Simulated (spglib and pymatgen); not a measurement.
Simulated powder pattern, Cu Kα1, λ = 1.54056 Å (kinematic, ideal powder, no thermal factors, no anomalous dispersion; the 14 strongest lines at most, above 1 %, up to 2θ = 90°):

```tsv
2θ (°)	I/Imax (%)
21.52	100
22.11	38
22.66	14
25.71	20
27.10	13
28.53	31
29.59	10.0
31.24	13
43.56	16
43.85	10
47.08	12
47.40	14
47.96	10
50.18	11
```

Q: To which candidate does the pattern belong?
(A) FeSnF6, R-3, hexagonal axes (No. 148), a = b = 5.4839 Å, c = 13.9699 Å, α = β = 90.00°, γ = 120.00°
(B) EuMgF4, Cmcm (No. 63), a = 4.0850 Å, b = 14.9586 Å, c = 5.6079 Å, α = β = γ = 90.00°
(C) EuSnF7, P2₁ (No. 4), a = 6.1043 Å, b = 5.7222 Å, c = 8.2359 Å, α = γ = 90.00°, β = 102.69°
(D) Eu7(ClF6)2, P-6 (No. 174), a = b = 9.9768 Å, c = 3.8901 Å, α = β = 90.00°, γ = 120.00°

A: C, EuSnF7, P2₁ (No. 4), a = 6.1043 Å, b = 5.7222 Å, c = 8.2359 Å, α = γ = 90.00°, β = 102.69°

Other candidates: FeSnF6, DFT-relaxed, Materials Project mp-19883; EuMgF4, DFT-relaxed, Materials Project mp-9539; Eu7(ClF6)2, DFT-relaxed, Materials Project mp-1190780.

The structure is the DFT-relaxed one (GGA, GGA+U or r2SCAN) of Materials Project entry mp-22499. Worked out with spglib and pymatgen to 0.01 Å.
